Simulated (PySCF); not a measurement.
Gas-phase reaction: 2 SnF3 + 4 H ⇌ 2 SnH2F2 + F2

Energies from PySCF, thermal terms from the rigid-rotor harmonic-oscillator model, ideal gas at 1 bar. † marks an energy on the PBE0/def2-TZVP geometry and frequencies; other levels use their own. MP2 freezes the core. Open shells (unrestricted): SnF3 (multiplicity 2), H (multiplicity 2); the rest are closed-shell singlets. B3LYP is the form with VWN-RPA correlation. Sn: scalar-relativistic def2 core potential, no spin-orbit coupling. SnF3, SnH2F2: computed as isolated molecules; such fragments, hydroxides, amides, oligomers or adducts are transient or little studied in the gas. MP2 isn't extrapolated to the basis-set limit.

| level | ΔH°(298 K), kJ |
|---|---|
| B3LYP/def2-TZVP† | … |
| BLYP/def2-TZVP† | -393 |
| M06-2X/def2-TZVP† | -364 |
| MP2/def2-SVP† | -342 |
| MP2/def2-TZVPP† | -367 |
| PBE/def2-SVP | … |
| PBE0/def2-QZVP† | -386 |
| PBE0/def2-TZVP | … |
| LDA/def2-TZVP† | … |
| ωB97M-V/def2-TZVP† | -427 |
| ωB97X-V/def2-TZVP† | -434 |

Task: Complete the blanks.

Result: 
- B3LYP/def2-TZVP†, ΔH°(298 K), kJ: -417
- PBE/def2-SVP, ΔH°(298 K), kJ: -403
- PBE0/def2-TZVP, ΔH°(298 K), kJ: -392
- LDA/def2-TZVP†, ΔH°(298 K), kJ: -497
